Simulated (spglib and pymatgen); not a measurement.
# Al$_{2}$Si$_{2}$H$_{4}$O$_{9}$: one structure

This cell was written in a non-standard basis with a shifted origin.

```xyz
34
Lattice="2.6076 -4.5287 0.0000 0.9758 -4.5287 14.4984 -1.6318 -9.0575 14.4984" Properties=species:S:1:pos:R:3 pbc="T T T"
Al     2.6482    -8.6540    14.9249
Al     0.0728   -10.1439    14.9006
Al    -0.7431   -11.6110    22.1497
Al     1.8323   -13.1009    22.1741
H     -0.7845    -8.6937    16.7732
H      0.1070    -6.8231     9.4293
H      0.7757    -2.5713     2.2467
H      1.3910    -4.6899     6.5614
H      0.5751    -8.0075    13.8106
H      1.8987   -10.4030    16.6785
H      0.9356   -14.6548    23.9942
H      2.6390    -8.5324     9.5240
O      2.4669    -8.3337     8.5878
O      0.5888   -15.1520    25.9556
O      0.6461   -11.6220    13.7505
O      1.6538    -9.9177    15.8785
O      1.0329    -5.3591    13.7569
O      0.2401   -12.9003    21.0902
O     -0.1698   -10.1328    20.9997
O      1.1099    -2.5944     1.3349
O      1.2698   -14.6317    23.0824
O     -0.1471    -8.7235    18.7104
O      0.4289    -2.0741     4.2080
O      0.6688    -3.9738    11.4613
O      1.8488    -7.3383     6.5077
O      1.4253   -10.8243    18.8994
O     -0.9566    -8.8924    15.8370
O     -0.3664    -6.4018    11.6502
O      1.0560    -8.8545    13.8410
O      0.8379   -11.8372    23.1277
Si     0.8697    -5.4523    12.1491
Si    -0.0156   -10.2194    19.3885
Si     1.7761   -16.0642    26.6377
Si     2.6614   -11.7738    19.3982
```

### Question
Determine the space group and list the independent atoms.

### Answer
Monoclinic, point group m, Pearson symbol mS68; the primitive cell holds 34 atoms. Sites, in one of the equivalent choices of origin:

Space group Cc (No. 9); a = 5.215 Å, b = 9.057 Å, c = 14.590 Å, α = 90.00°, β = 96.42°, γ = 90.00°

```csv
atom,site,symmetry,x,y,z
Al,4a,1,0.0856,0.2545,0.2692
Al,4a,1,0.0799,0.0810,0.7709
Si,4a,1,0.4865,0.0990,0.9606
Si,4a,1,0.0000,0.0727,0.4613
H,4a,1,0.0071,0.6831,0.3460
H,4a,1,0.2039,0.2411,0.6417
H,4a,1,0.1914,0.4476,0.1482
H,4a,1,0.2182,0.0830,0.1436
O,4a,1,0.0399,0.2378,0.5081
O,4a,1,0.2424,0.0281,0.0084
O,4a,1,0.2343,0.5059,0.4950
O,4a,1,0.4205,0.1093,0.8497
O,4a,1,0.4948,0.5822,0.3502
O,4a,1,0.4143,0.2767,0.3439
O,4a,1,0.2571,0.2192,0.7063
O,4a,1,0.2557,0.3940,0.2034
O,4a,1,0.1738,0.0855,0.2065
```

Coordinates from mp-721216 of the Materials Project (computed, not measured). (spglib and pymatgen; tolerance 0.01 Å.)
